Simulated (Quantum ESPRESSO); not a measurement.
## Input and output of a self-consistent single point for VCrB2 (Amm2, 4 atoms in the cell) (Quantum ESPRESSO)

Computed with LDA (PZ), GBRV 1.5 ultrasoft (LDA) pseudopotentials (plane waves; Quantum ESPRESSO).

This input was run:

```fortran
&control
 calculation = 'scf',
 prefix = 'scf',
 outdir = './work',
 pseudo_dir = './',
 tprnfor = .true.,
 tstress = .true.,
/
&system
 ibrav = 0,
 nat = 4,
 ntyp = 3,
 ecutwfc = 50,
 ecutrho = 400,
 occupations = 'smearing',
 smearing = 'fermi-dirac',
 degauss = 0.0073499,
/
&electrons
 conv_thr = 1.0d-10,
 mixing_beta = 0.7,
/
ATOMIC_SPECIES
V     50.9415  v_lda_v1.4.uspp.F.UPF
Cr    51.9961  cr_lda_v1.5.uspp.F.UPF
B     10.8100  b_lda_v1.4.uspp.F.UPF
CELL_PARAMETERS angstrom
   2.92809000     0.00000000     0.00000000
   0.00000000     1.48649000     3.94873000
   0.00000000    -1.48649000     3.94873000
ATOMIC_POSITIONS angstrom
V     1.46404500    0.00000000    1.16732356
Cr    0.00000000    0.00000000    6.74206160
B     0.00000000    0.00000000    4.44429561
B     1.46404500    0.00000000    3.44123922
K_POINTS automatic
8 8 8  0 0 0
```

Log, with long lists cut:

```
     Message from routine setup:
     using ibrav=0 with symmetry is DISCOURAGED, use correct ibrav instead
     G-vector sticks info
     --------------------
     sticks:   dense  smooth     PW     G-vecs:    dense   smooth      PW
     Sum        1405     695    235                31285    11069    2187

     bravais-lattice index     =            0
     lattice parameter (alat)  =       5.5333  a.u.
     unit-cell volume          =     231.9693 (a.u.)^3
     number of atoms/cell      =            4
     number of atomic types    =            3
     number of electrons       =        33.00
     number of Kohn-Sham states=           21
     kinetic-energy cutoff     =      50.0000  Ry
     charge density cutoff     =     400.0000  Ry
     scf convergence threshold =      1.0E-10
     mixing beta               =       0.7000
     number of iterations used =            8  plain     mixing
     Exchange-correlation=  SLA  PZ   NOGX NOGC
                           (   1   1   0   0   0   0   0)

     crystal axes: (cart. coord. in units of alat)
               a(1) = (   1.000000   0.000000   0.000000 )
               a(2) = (   0.000000   0.507665   1.348569 )
               a(3) = (   0.000000  -0.507665   1.348569 )

     reciprocal axes: (cart. coord. in units 2 pi/alat)
               b(1) = (  1.000000  0.000000 -0.000000 )
               b(2) = ( -0.000000  0.984901  0.370764 )
               b(3) = (  0.000000 -0.984901  0.370764 )

     ./v_lda_v1.4.uspp.F.UPF
     Pseudo is Ultrasoft + core correction, Zval = 13.0
     Using radial grid of  853 points,  6 beta functions with:
     Q(r) pseudized with  8 coefficients,  rinner =    1.100   1.100   1.100
                                                       1.100   1.100

     ./cr_lda_v1.5.uspp.F.UPF
     Pseudo is Ultrasoft + core correction, Zval = 14.0
     Using radial grid of  857 points,  6 beta functions with:
     Q(r) pseudized with  8 coefficients,  rinner =    0.950   0.950   0.950
                                                       0.950   0.950

     ./b_lda_v1.4.uspp.F.UPF
     Pseudo is Ultrasoft + core correction, Zval =  3.0
     Using radial grid of  781 points,  4 beta functions with:
     Q(r) pseudized with  8 coefficients,  rinner =    1.100   1.100   1.100

     atomic species   valence    mass     pseudopotential
     V                13.00    50.94150     V ( 1.00)
     Cr               14.00    51.99610     Cr( 1.00)
     B                 3.00    10.81000     B ( 1.00)

      4 Sym. Ops. (no inversion) found

   Cartesian axes

     site n.     atom                  positions (alat units)
         1        V      tau(   1) = (   0.5000000   0.0000000   0.3986638  )
         2        Cr     tau(   2) = (   0.0000000   0.0000000   2.3025459  )
         3        B      tau(   3) = (   0.0000000   0.0000000   1.5178139  )
         4        B      tau(   4) = (   0.5000000   0.0000000   1.1752505  )

     number of k points=   105  Fermi-Dirac smearing, width (Ry)=  0.0073

     Number of k-points >= 100: set verbosity='high' to print them.

     Dense  grid:    31285 G-vectors     FFT dimensions: (  36,  54,  54)

     Smooth grid:    11069 G-vectors     FFT dimensions: (  25,  36,  36)

     Initial potential from superposition of free atoms

     starting charge      31.9985, renormalised to      33.0000

     negative rho (up, down):  8.067E-04 0.000E+00

     Self-consistent Calculation

     iteration #  1     ecut=    50.00 Ry     beta= 0.70
     Davidson diagonalization with overlap
     ethr =  1.00E-02,  avg # of iterations =  2.1

     negative rho (up, down):  2.201E-03 0.000E+00

     total energy              =    -331.97036136 Ry
     estimated scf accuracy    <       2.68476613 Ry

     iteration #  2     ecut=    50.00 Ry     beta= 0.70
     Davidson diagonalization with overlap
     ethr =  8.14E-03,  avg # of iterations =  4.5

     negative rho (up, down):  1.223E-03 0.000E+00

     total energy              =    -329.02375837 Ry
     estimated scf accuracy    <      34.46445242 Ry

     iteration #  3     ecut=    50.00 Ry     beta= 0.70
     Davidson diagonalization with overlap
     ethr =  8.14E-03,  avg # of iterations =  4.5

     negative rho (up, down):  6.985E-04 0.000E+00

     total energy              =    -332.38922729 Ry
     estimated scf accuracy    <      18.89054917 Ry

   [... 13 blocks of this kind left out ...]

     iteration # 17     ecut=    50.00 Ry     beta= 0.70
     Davidson diagonalization with overlap
     ethr =  2.62E-11,  avg # of iterations =  2.0

     negative rho (up, down):  1.109E-03 0.000E+00

     total energy              =    -333.55497843 Ry
     estimated scf accuracy    <          1.0E-09 Ry

     iteration # 18     ecut=    50.00 Ry     beta= 0.70
     Davidson diagonalization with overlap
     ethr =  3.06E-12,  avg # of iterations =  3.5

     negative rho (up, down):  1.109E-03 0.000E+00

     End of self-consistent calculation

     Number of k-points >= 100: set verbosity='high' to print the bands.

     the Fermi energy is    17.5018 ev

!    total energy              =    -333.55497843 Ry
     estimated scf accuracy    <          4.6E-12 Ry
     smearing contrib. (-TS)   =      -0.00530548 Ry
     internal energy E=F+TS    =    -333.54967295 Ry

     The total energy is F=E-TS. E is the sum of the following terms:
     one-electron contribution =    -108.13459627 Ry
     hartree contribution      =      72.54747710 Ry
     xc contribution           =     -47.75744981 Ry
     ewald contribution        =    -250.20510398 Ry

     convergence has been achieved in  18 iterations

     negative rho (up, down):  1.109E-03 0.000E+00

     Forces acting on atoms (cartesian axes, Ry/au):

     atom    1 type  1   force =     0.00000000    0.00000000   -0.00454627
     atom    2 type  2   force =     0.00000000    0.00000000    0.00245798
     atom    3 type  3   force =     0.00000000    0.00000000   -0.00152183
     atom    4 type  3   force =     0.00000000    0.00000000    0.00361012

     Total force =     0.006485     Total SCF correction =     0.000003

     negative rho (up, down):  1.109E-03 0.000E+00
          total   stress  (Ry/bohr**3)                   (kbar)     P=     -102.35
  -0.00070628   0.00000000   0.00000000         -103.90        0.00        0.00
   0.00000000  -0.00069517   0.00000000            0.00     -102.26        0.00
   0.00000000   0.00000000  -0.00068580            0.00        0.00     -100.88

   JOB DONE.
```

The run converged in 18 iterations.

The starting cell comes from a database of computed structures (which also holds hypothetical and non-ambient phases and stackings), without a prior relaxation at this level. Spin polarisation is off. With a pressure of about -10 GPa the cell is away from its equilibrium volume at this level.

Cost on one core of a shared machine: roughly 2 min.
